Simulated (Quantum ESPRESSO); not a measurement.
## A self-consistent single point of K (Im-3m, 1 atom in the cell) with Quantum ESPRESSO

Method of the run: PBE, PseudoDojo standard norm-conserving (PBE) pseudopotentials (plane waves; Quantum ESPRESSO).

The input file:

```fortran
&control
  calculation = 'scf'
  outdir = './out'
  pseudo_dir = './'
  tprnfor = .true.
  tstress = .true.
/
&system
  ibrav = 3
  A = 5.306400000
  nat = 1
  ntyp = 1
  ecutwfc = 75
  occupations = 'smearing'
  smearing = 'fd'
  degauss = 0.0073499
/
&electrons
  conv_thr = 1.0d-8
  mixing_beta = 0.4
/
ATOMIC_SPECIES
K     39.0983  K.upf
ATOMIC_POSITIONS crystal
K     0.000000000    0.000000000    0.000000000
K_POINTS automatic
9 9 9  0 0 0
```

Output (repeated stretches shortened):

```
     G-vector sticks info
     --------------------
     sticks:   dense  smooth     PW     G-vecs:    dense   smooth      PW
     Sum        1685    1685    483                44115    44115    6699

     bravais-lattice index     =            3
     lattice parameter (alat)  =      10.0276  a.u.
     unit-cell volume          =     504.1579 (a.u.)^3
     number of atoms/cell      =            1
     number of atomic types    =            1
     number of electrons       =         9.00
     number of Kohn-Sham states=            9
     kinetic-energy cutoff     =      75.0000  Ry
     charge density cutoff     =     300.0000  Ry
     scf convergence threshold =      1.0E-08
     mixing beta               =       0.4000
     number of iterations used =            8  plain     mixing
     Exchange-correlation= PBE
                           (   1   4   3   4   0   0   0)

     crystal axes: (cart. coord. in units of alat)
               a(1) = (   0.500000   0.500000   0.500000 )
               a(2) = (  -0.500000   0.500000   0.500000 )
               a(3) = (  -0.500000  -0.500000   0.500000 )

     reciprocal axes: (cart. coord. in units 2 pi/alat)
               b(1) = (  1.000000  0.000000  1.000000 )
               b(2) = ( -1.000000  1.000000  0.000000 )
               b(3) = (  0.000000 -1.000000  1.000000 )

     ./K.upf
     Pseudo is Norm-conserving + core correction, Zval =  9.0
     Using radial grid of 2222 points,  6 beta functions with:

     atomic species   valence    mass     pseudopotential
     K                 9.00    39.09830     K ( 1.00)

     48 Sym. Ops., with inversion, found

   Cartesian axes

     site n.     atom                  positions (alat units)
         1        K      tau(   1) = (   0.0000000   0.0000000   0.0000000  )

     number of k points=    35  Fermi-Dirac smearing, width (Ry)=  0.0073
                       cart. coord. in units 2pi/alat
        k(    1) = (   0.0000000   0.0000000   0.0000000), wk =   0.0027435
        k(    2) = (   0.0000000  -0.1111111   0.1111111), wk =   0.0329218
        k(    3) = (   0.0000000  -0.2222222   0.2222222), wk =   0.0329218
   [... 32 lines left out ...]

     Dense  grid:    44115 G-vectors     FFT dimensions: (  48,  48,  48)

     Initial potential from superposition of free atoms

     starting charge       8.9808, renormalised to       9.0000

     Self-consistent Calculation

     iteration #  1     ecut=    75.00 Ry     beta= 0.40
     Davidson diagonalization with overlap
     ethr =  1.00E-02,  avg # of iterations =  8.4

     Threshold (ethr) on eigenvalues was too large:
     Diagonalizing with lowered threshold

     Davidson diagonalization with overlap
     c_bands:  1 eigenvalues not converged
     c_bands:  2 eigenvalues not converged
     c_bands:  2 eigenvalues not converged
     c_bands:  1 eigenvalues not converged
     c_bands:  1 eigenvalues not converged
     c_bands:  1 eigenvalues not converged
     c_bands:  1 eigenvalues not converged
     c_bands:  1 eigenvalues not converged
     c_bands:  1 eigenvalues not converged
     c_bands:  1 eigenvalues not converged
     ethr =  1.45E-05,  avg # of iterations = 13.6

     total energy              =     -60.11100466 Ry
     estimated scf accuracy    <       0.00126905 Ry

     iteration #  2     ecut=    75.00 Ry     beta= 0.40
     Davidson diagonalization with overlap
     ethr =  1.41E-05,  avg # of iterations =  2.1

     total energy              =     -60.11105175 Ry
     estimated scf accuracy    <       0.00029309 Ry

     iteration #  3     ecut=    75.00 Ry     beta= 0.40
     Davidson diagonalization with overlap
     ethr =  3.26E-06,  avg # of iterations =  6.0

     total energy              =     -60.11108744 Ry
     estimated scf accuracy    <       0.00003272 Ry

     iteration #  4     ecut=    75.00 Ry     beta= 0.40
     Davidson diagonalization with overlap
     ethr =  3.64E-07,  avg # of iterations =  1.8

     total energy              =     -60.11108969 Ry
     estimated scf accuracy    <       0.00000046 Ry

     iteration #  5     ecut=    75.00 Ry     beta= 0.40
     Davidson diagonalization with overlap
     ethr =  5.16E-09,  avg # of iterations =  3.5

     total energy              =     -60.11108978 Ry
     estimated scf accuracy    <       0.00000019 Ry

     iteration #  6     ecut=    75.00 Ry     beta= 0.40
     Davidson diagonalization with overlap
     ethr =  2.16E-09,  avg # of iterations =  2.0

     End of self-consistent calculation

          k = 0.0000 0.0000 0.0000 (  5473 PWs)   bands (ev):

   -30.4055 -13.8564 -13.8564 -13.8564  -0.3972   6.0060   6.0060   6.0060
     6.8934

          k = 0.0000-0.1111 0.1111 (  5493 PWs)   bands (ev):

   -30.4051 -13.8639 -13.8589 -13.8563  -0.2461   5.7541   5.8179   6.1240
     6.6865

   [... 33 blocks of this kind left out ...]

     the Fermi energy is     1.7443 ev

!    total energy              =     -60.11108983 Ry
     estimated scf accuracy    <          8.8E-09 Ry
     smearing contrib. (-TS)   =      -0.00173696 Ry
     internal energy E=F+TS    =     -60.10935287 Ry

     The total energy is F=E-TS. E is the sum of the following terms:
     one-electron contribution =     -37.19181277 Ry
     hartree contribution      =      19.18909787 Ry
     xc contribution           =     -12.71010701 Ry
     ewald contribution        =     -29.39653097 Ry

     convergence has been achieved in   6 iterations

     Forces acting on atoms (cartesian axes, Ry/au):

     atom    1 type  1   force =     0.00000000    0.00000000    0.00000000

     Total force =     0.000000     Total SCF correction =     0.000000

          total   stress  (Ry/bohr**3)                   (kbar)     P=       -0.36
  -0.00000245  -0.00000000   0.00000000           -0.36       -0.00        0.00
  -0.00000000  -0.00000245  -0.00000000           -0.00       -0.36       -0.00
   0.00000000  -0.00000000  -0.00000245            0.00       -0.00       -0.36

   JOB DONE.
```

The run converged in 6 iterations.

The starting cell has typed, rounded lattice constants, without a prior relaxation at this level. Its lattice was rescaled by up to half a per cent.
